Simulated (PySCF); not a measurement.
Precursor series Sc F-NH2. Isolated molecules, 0 K electronic values unless said otherwise. One relaxed conformer stands for each flexible species; it need not be the lowest.

Quantity: redistribution energy (mixed species minus the weighted end members), in kcal/mol.

Level 1: TPSSh-D3(BJ)/def2-TZVP // BP86-D3(BJ)/def2-SVP (PySCF)
Level 2: B3LYP/LANL2DZ // BP86-D3(BJ)/def2-SVP (PySCF)
Level 3: M06-2X/6-31G* (LANL2DZ on Sc) // BP86-D3(BJ)/def2-SVP (PySCF)
Level 4: HF/6-31G* (LANL2DZ on Sc) // BP86-D3(BJ)/def2-SVP (PySCF)

```csv
species,level 1,level 2,level 3,level 4
1 of 3 F replaced by NH2: [Sc(F)2(NH2)],-2.73,-4.57,-3.69,-2.88
2 of 3 F replaced by NH2: [Sc(F)(NH2)2],-2.46,-4.10,-3.27,-2.67
```
